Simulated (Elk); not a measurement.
## Spin spirals in GdB by the generalised Bloch theorem

Spirals of any wavevector fit in the chemical cell when spin–orbit coupling is left out. What does E(q) of GdB say of its order and magnons?

Main program and level: Elk 11.2.3 (patched build); LDA (Perdew-Wang) with U = 6.70 eV, J = 0.70 eV on Gd f; all-electron APW+lo, Dirac cores, scalar-relativistic bands.

## Step 1: Starting point

It takes space group Fm-3m (No. 225, cubic). The conventional cell has a = 5.014 Å, b = 5.014 Å, c = 5.014 Å, α = 90.00°, β = 90.00°, γ = 90.00°. Nearest to Gd lie 6 B at 2.51 Å. Nearest to B lie 6 Gd at 2.51 Å. invented: EuN (Fm-3m) with B for N, Gd for Eu. Farther neighbours are not listed.

Coordinates:

```cif
data_structure
_symmetry_space_group_name_H-M 'Fm-3m'
_symmetry_Int_Tables_number 225
_cell_length_a 5.0143
_cell_length_b 5.0143
_cell_length_c 5.0143
_cell_angle_alpha 90.000
_cell_angle_beta 90.000
_cell_angle_gamma 90.000
_cell_volume 126.07
loop_
_atom_site_label
_atom_site_type_symbol
_atom_site_symmetry_multiplicity
_atom_site_Wyckoff_symbol
_atom_site_fract_x
_atom_site_fract_y
_atom_site_fract_z
_atom_site_occupancy
Gd1 Gd 4 a 0.00000 0.00000 0.00000 1
B1 B 4 b 0.50000 0.00000 0.00000 1
```

The cell is a made-up one and need not be a known phase.

## Step 2: Run at q = 0

The energies of all spirals count from this run, made with the same spinor basis and mesh so that errors cancel. A Hubbard term is added for the open shell, at a value in common use.

The moments start as ferro +, in the xy plane (a flat spiral, cone angle 90°).

Moments are seeded by fields in the spheres (the last three columns under atoms), set against the wanted direction and reduced each loop.

elk.in

```
tasks
  0

xctype
  3

rgkmax
  7.0

nempty
  14

swidth
  0.005

reducebf
  0.6

epsengy
  1e-06

maxscl
  100

lmaxi
  2

spinsprl
  .true.

spinpol
  .true.

vqlss
  0.000000 0.000000 0.000000

sppath
  './'

avec
  0.00000000000 4.73780795609 4.73780795609
  4.73780795609 0.00000000000 4.73780795609
  4.73780795609 4.73780795609 0.00000000000

atoms
  2
  'Gd.in'
  1
  0.0000000000 0.0000000000 0.0000000000   -0.750000 0.000000 0.000000
  'B.in'
  1
  0.5000000000 0.5000000000 0.5000000000   0.000000 0.000000 0.000000

ngridk
  8 8 8

dft+u
  1 1
  1 3 0.246220 0.025725
```

The run is started by

```console
> OMP_NUM_THREADS=4 elk
```

Numbers of over 12 decimals in the logs are rounded to 6 here.

Log:

```text
Warning(gndstate): forces or DFT+U at lmaxo under 8 : 6
  [figures from our tests cut]: type lmaxo 8 and lmaxapw 10

--- INFO.OUT ---
┌─────────────────────────┐
│ Elk code version 11.2.3 │
└─────────────────────────┘

All units are atomic (Hartree, Bohr, etc.)

┌─────────────────────────────────────────────────┐
│ Ground-state run starting from atomic densities │
└─────────────────────────────────────────────────┘

Lattice vectors :
   0.000000000       4.737807956       4.737807956
   4.737807956       0.000000000       4.737807956
   4.737807956       4.737807956       0.000000000

Reciprocal lattice vectors :
 -0.6630899105      0.6630899105      0.6630899105
  0.6630899105     -0.6630899105      0.6630899105
  0.6630899105      0.6630899105     -0.6630899105

Unit cell volume      :    212.6974848
Brillouin zone volume :    1.166211315

Muffin-tin inner radius fraction :   0.1000000000E-01

Nuclei treated as point charges

Species : 1 (Gd)
 parameters loaded from : Gd.in
 name : gadolinium
 nuclear charge    :   -64.00000000
 electronic charge :    64.00000000
 atomic mass :    286649.2145
 muffin-tin radius :    2.800000000
 number of radial points in muffin-tin :    697
 inner part over the whole radius :   0.9876862568E-02
 number on inner part of muffin-tin    :    499
 approximate nuclear radius :   0.9600684756E-04
 number of mesh points to nuclear radius :    256
 atomic positions (lattice), magnetic fields (Cartesian) :
  1 :   0.00000000  0.00000000  0.00000000   -0.75000000  0.00000000  0.00000000

Species : 2 (B)
 parameters loaded from : B.in
 name : boron
 nuclear charge    :   -5.000000000
 electronic charge :    5.000000000
 atomic mass :    19707.24742
 muffin-tin radius :    1.800000000
 number of radial points in muffin-tin :    297
 inner part over the whole radius :   0.9957276294E-02
 number on inner part of muffin-tin    :    203
 approximate nuclear radius :   0.4534157419E-04
 number of mesh points to nuclear radius :     81
 atomic positions (lattice), magnetic fields (Cartesian) :
  1 :   0.50000000  0.50000000  0.50000000    0.00000000  0.00000000  0.00000000

Total number of atoms per unit cell :    2
Total muffin-tin volume :    116.3813470
 ratio of muffin-tin to unit cell volume :   0.5471684216

Spin treatment :
 spin-polarised
 global magnetic field (Cartesian) :    0.000000000       0.000000000       0.000000000
 non-collinear magnetisation
 spin-spiral state assumed
  q-vector (lattice)   :    0.000000000       0.000000000       0.000000000
  q-vector (Cartesian) :    0.000000000       0.000000000       0.000000000
  q-vector length      :    0.000000000

Number of Bravais lattice symmetries :   48
Number of crystal symmetries         :   48
Crystal has inversion symmetry
Real symmetric eigensolver will be used

k-point grid :      8     8     8
k-point offset :    0.000000000       0.000000000       0.000000000
k-point set is reduced with full crystal symmetry group
Total number of k-points :       29

Muffin-tin radius times maximum |G+k| :    7.000000000
 using average radius
Maximum |G+k| for APW functions       :    3.043478261
Maximum (1/2)|G+k|²                   :    4.631379962
Maximum |G| for potential and density :    12.00000000
Constant for pseudocharge density :    8
 order of it for each species :   15  15
 order of it for pair densities of each species (exact exchange by exxq0 0: 15) :   14   4
Radial integration step length :    1

G-vector grid sizes :     27    27    27
Number of G-vectors :     6183

Maximum angular momentum used for
 APW functions            :    8
 outer part of muffin-tin :    6
 inner part of muffin-tin :    2

Total nuclear charge    :   -69.00000000
Total core charge       :    48.00000000
Total valence charge    :    21.00000000
Total excess charge     :    0.000000000
Total electronic charge :    69.00000000

Effective Wigner radius, rₛ :   0.9028346491

Number of empty states         :     28
Total number of valence states :     78
Total number of core states    :     48

Third-order local-orbitals added for an l without core states : T
Total number of local-orbitals :     41

Exchange-correlation functional :      3     0     0
 Perdew-Wang/Ceperley-Alder, Phys. Rev. B 45, 13244 (1992)
 gradient requirement :    0
 local density approximation (LDA)

DFT+U calculation
 fully localised limit (FLL)
 see Phys. Rev. B 52, R5467 (1995)
 species : 1 (Gd), l = 3, U =   0.24622000, J =   0.02572500

Smearing type :    3
 Fermi-Dirac
Smearing width :   0.5000000000E-02
Effective electronic temperature (K) :    1578.875124

Mixing type :    3
 Broyden mixing, J. Phys. A: Math. Gen. 17, L317 (1984)

Kohn-Sham potential initialised from atomic data

┌──────────────────────────────┐
│ Self-consistent loop started │
└──────────────────────────────┘

┌─────────────────┐
│ Loop number : 1 │
└─────────────────┘

Energies :
 Fermi                       :     0.158641
 sum of occupied eigenvalues :     -6953.2297338050
 electron kinetic            :      12309.001313067
 core electron kinetic       :      12097.204467034
 Coulomb                     :     -23360.482113617
 Coulomb potential           :     -18941.260448864
 nuclear-nuclear             :     -1033.7927218330
 electron-nuclear            :     -25732.451024922
 Hartree                     :      3405.7616331375
 Madelung                    :     -13889.851889185
 xc potential                :     -320.40416646136
 xc effective B-field        :    -0.625217
 external B-field            :      0.000000
 exchange                    :     -239.69897208387
 correlation                 :     -6.667941
 DFT+U                       :     0.738370
 electron entropic           :    -0.66660968474258E-02
 total energy                :     -11297.116009862
 (external B-field energy excluded from total)

Density of states at Fermi energy :    83.94413261
 (states/Hartree/unit cell)

Estimated indirect band gap :   0.3969095800E-03
 from k-point 22 to k-point 26
Estimated direct band gap   :   0.3919538063E-02
 at k-point 15

Charges :
 core                        :    48.00000000
 valence                     :    21.00000000
 interstitial                :    2.573322748
 muffin-tins (core leakage)
  species : 1 (Gd)
   atom 1                    :    62.23661099     (  0.6089889361E-05)
  species : 2 (B)
   atom 1                    :    4.190066260     (  0.7007540017E-04)
 total in muffin-tins        :    66.42667725
 total calculated charge     :    69.00042170
 total charge                :    69.00000000
 error                       :   0.4217018566E-03

Moments :
 interstitial                :   0.2282234534      0.1350940859E-09  0.9260065470E-09
 muffin-tins
  species : 1 (Gd)
   atom 1                    :    7.008857431      0.3189167417E-09  0.4870597870E-09
  species : 2 (B)
   atom 1                    :   0.6902324213E-01  0.1561469266E-09  0.9179000421E-09
 total in muffin-tins        :    7.077880673      0.4750636683E-09  0.1404959829E-08
 total moment                :    7.306104126      0.6101577542E-09  0.2330966376E-08

┌─────────────────┐
│ Loop number : 2 │
└─────────────────┘

Energies :
 Fermi                       :     0.159845
 sum of occupied eigenvalues :     -6954.0031789350
 electron kinetic            :      12309.987669812
 core electron kinetic       :      12096.751233998
 Coulomb                     :     -23362.598865753
 Coulomb potential           :     -18937.770980888
 nuclear-nuclear             :     -1033.7927218330
 electron-nuclear            :     -25740.137180467
 Hartree                     :      3411.3310365470
 Madelung                    :     -13893.713375309
 xc potential                :     -325.63578399627
 xc effective B-field        :    -0.660147
 external B-field            :      0.000000
 exchange                    :     -239.86694060126
 correlation                 :     -6.669309
 DFT+U                       :     0.761934
 electron entropic           :    -0.60653833966873E-02
 total energy                :     -11298.391576518
 (external B-field energy excluded from total)

Density of states at Fermi energy :    75.49858240
 (states/Hartree/unit cell)

Estimated indirect band gap :   0.9263141521E-03
 from k-point 12 to k-point 22
Estimated direct band gap   :   0.2725137554E-02
 at k-point 15

Charges :
 core                        :    48.00000000
 valence                     :    21.00000000
 interstitial                :    2.541517977
 muffin-tins (core leakage)
  species : 1 (Gd)
   atom 1                    :    62.30223324     (  0.6066081959E-05)
  species : 2 (B)
   atom 1                    :    4.156248780     (  0.7013767691E-04)
 total in muffin-tins        :    66.45848202
 total calculated charge     :    69.00045528
 total charge                :    69.00000000
 error                       :   0.4552826290E-03

Moments :
 interstitial                :   0.2929297802      0.9194650163E-07 -0.2525688956E-07
 muffin-tins
  species : 1 (Gd)
   atom 1                    :    7.219987615      0.1560868410E-06 -0.1718740180E-07
  species : 2 (B)
   atom 1                    :   0.1394128193      0.4841749502E-07  0.7144830418E-08
 total in muffin-tins        :    7.359400434      0.2045043360E-06 -0.1004257138E-07
 total moment                :    7.652330214      0.2964508376E-06 -0.3529946094E-07

RMS change in Kohn-Sham potential (target) :   0.8557559161     (  0.1000000000E-05)
Absolute change in total energy (target)   :    1.275566656     (  0.1000000000E-05)

[... loops 3 to 23 left out ...]

┌──────────────────┐
│ Loop number : 24 │
└──────────────────┘

Energies :
 Fermi                       :     0.305334
 sum of occupied eigenvalues :     -6947.6853719713
 electron kinetic            :      12313.947818399
 core electron kinetic       :      12098.400718988
 Coulomb                     :     -23365.628542561
 Coulomb potential           :     -18934.366813683
 nuclear-nuclear             :     -1033.7927218330
 electron-nuclear            :     -25749.682312951
 Hartree                     :      3417.8464922232
 Madelung                    :     -13898.445135719
 xc potential                :     -326.58154242425
 xc effective B-field        :    -0.684834
 external B-field            :      0.000000
 exchange                    :     -239.99038052293
 correlation                 :     -6.667636
 DFT+U                       :     0.766630
 electron entropic           :    -0.46410092958159E-02
 total energy                :     -11297.576751590
 (external B-field energy excluded from total)

Density of states at Fermi energy :    57.64483847
 (states/Hartree/unit cell)

Estimated indirect band gap :   0.4027861857E-03
 from k-point 28 to k-point 16
Estimated direct band gap   :   0.2809292633E-02
 at k-point 28

Charges :
 core                        :    48.00000000
 valence                     :    21.00000000
 interstitial                :    2.605416720
 muffin-tins (core leakage)
  species : 1 (Gd)
   atom 1                    :    62.52732239     (  0.5685904981E-05)
  species : 2 (B)
   atom 1                    :    3.867260888     (  0.7085861996E-04)
 total in muffin-tins        :    66.39458328
 total calculated charge     :    69.00041385
 total charge                :    69.00000000
 error                       :   0.4138457161E-03

Moments :
 interstitial                :   0.4940406208     -0.1470925095E-04 -0.2415245250E-05
 muffin-tins
  species : 1 (Gd)
   atom 1                    :    7.430588311     -0.1951116005E-03 -0.7017721532E-05
  species : 2 (B)
   atom 1                    :   0.2942807143     -0.8578998146E-05 -0.2492540371E-05
 total in muffin-tins        :    7.724869025     -0.2036905986E-03 -0.9510261904E-05
 total moment                :    8.218909646     -0.2183998495E-03 -0.1192550715E-04

RMS change in Kohn-Sham potential (target) :   0.1192807570E-07 (  0.1000000000E-05)
Absolute change in total energy (target)   :   0.3738969099E-06 (  0.1000000000E-05)

Convergence targets achieved

┌──────────────────┐
│ Loop number : 25 │
└──────────────────┘

Energies :
 Fermi                       :     0.305334
 sum of occupied eigenvalues :     -6947.6853718461
 electron kinetic            :      12313.947818669
 core electron kinetic       :      12098.400719287
 Coulomb                     :     -23365.628542542
 Coulomb potential           :     -18934.366813857
 nuclear-nuclear             :     -1033.7927218330
 electron-nuclear            :     -25749.682312727
 Hartree                     :      3417.8464920176
 Madelung                    :     -13898.445135614
 xc potential                :     -326.58154266985
 xc effective B-field        :    -0.684834
 external B-field            :      0.000000
 exchange                    :     -239.99038049297
 correlation                 :     -6.667636
 DFT+U                       :     0.766630
 electron entropic           :    -0.46410115700147E-02
 total energy                :     -11297.576751283
 (external B-field energy excluded from total)

Density of states at Fermi energy :    57.64486521
 (states/Hartree/unit cell)

Estimated indirect band gap :   0.4027684493E-03
 from k-point 28 to k-point 16
Estimated direct band gap   :   0.2809328054E-02
 at k-point 28

Charges :
 core                        :    48.00000000
 valence                     :    21.00000000
 interstitial                :    2.605416745
 muffin-tins (core leakage)
  species : 1 (Gd)
   atom 1                    :    62.52732237     (  0.5685906928E-05)
  species : 2 (B)
   atom 1                    :    3.867260886     (  0.7085861967E-04)
 total in muffin-tins        :    66.39458326
 total calculated charge     :    69.00041385
 total charge                :    69.00000000
 error                       :   0.4138457117E-03

Moments :
 interstitial                :   0.4940403028     -0.1421789822E-04 -0.2487215853E-05
 muffin-tins
  species : 1 (Gd)
   atom 1                    :    7.430587916     -0.1949225883E-03 -0.7055305593E-05
  species : 2 (B)
   atom 1                    :   0.2942804965     -0.8149382818E-05 -0.2555899531E-05
 total in muffin-tins        :    7.724868412     -0.2030719712E-03 -0.9611205124E-05
 total moment                :    8.218908715     -0.2172898694E-03 -0.1209842098E-04

┌──────────────────────────────┐
│ Self-consistent loop stopped │
└──────────────────────────────┘

Warning : forces or DFT+U at lmaxo under 8 : 6

Wrote STATE.OUT
```

Wall time 31 s (4 threads of Arm Neoverse V2, shared host); peak memory 0.17 GiB.

This step gave:

| Property | Result |
| --- | --- |
| density of states at the Fermi level | 2.118 states/eV/cell |
| moment between the spheres | 0.4940, 0, 0 μB |
| magnetization | 8.219, 0, 0 μB |
| final state | ferromagnetic |
| largest moment | 7.431 μB |

After 25 cycles the largest moment stands at 7.43 μB.

[end of part 1 of 3]

[Logs and program files are shortened in this print: banners, set-up blocks, solver, clock and traceback lines can be left out without a mark of their own.]

[Logs are printed without paths, hosts, clocks, repeated set-up lines and the standing remarks that a program may print on its own settings, such as how far it seeks lower states.]

[Hosts, paths, dates, database ids (printed as entryN), source tags and the programs' standing remarks are cut or masked in the printed files.]

[Where a cell is said to come from a database of computed structures, the database is the Materials Project.]
